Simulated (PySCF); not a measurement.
Gas-phase reaction: 3 AlCH₃ + 6 H = Al(CH₃)₃ + 2 AlH₃

Energies from PySCF, thermal terms from the rigid-rotor harmonic-oscillator model, ideal gas at 1 bar. † marks an energy on the PBE0/def2-TZVP geometry and frequencies; other levels use their own. MP2 freezes the core. 6-31G* has spherical d functions here. Open shells (unrestricted): H (multiplicity 2); the rest are closed-shell singlets. B3LYP is the form with VWN-RPA correlation. Methyl groups turn as free rotors in Al(CH₃)₃. AlCH₃, AlH₃: computed as isolated molecules; such fragments, hydroxides, amides, oligomers or adducts are transient or little studied in the gas. MP2 isn't extrapolated to the basis-set limit; its ΔH°(298 K) is -1544.2 kJ in def2-SVP and -1596.3 kJ in def2-TZVPP. The harmonic model lacks anharmonicity and excited electronic states, which grow with temperature; levels with a mode under 35 cm⁻¹ are left out.

```csv
level,"ΔE electronic, kJ","ΔH°(298 K), kJ","ΔS°(298 K), J/K","ΔG°(1200 K), kJ"
B3LYP/6-31G*,-1720,-1639,-645,-823
B3LYP/def2-TZVP†,-1725,-1644,-646,-826
BLYP/def2-TZVP†,-1680,-1598,-646,-781
HF/6-31G*,-1415,-1329,-644,-511
MP2/def2-TZVPP†,-1678,-1596,-646,-779
PBE/def2-SVP,-1657,-1578,-646,-762
PBE0/def2-SVP†,-1682,-1601,-646,-784
PBE0/def2-TZVP,-1680,-1599,-646,-782
r2SCAN/def2-TZVP†,-1749,-1668,-646,-851
```
ΔH° is lowest at r2SCAN/def2-TZVP† and highest at HF/6-31G*. No reference value is set beside these.
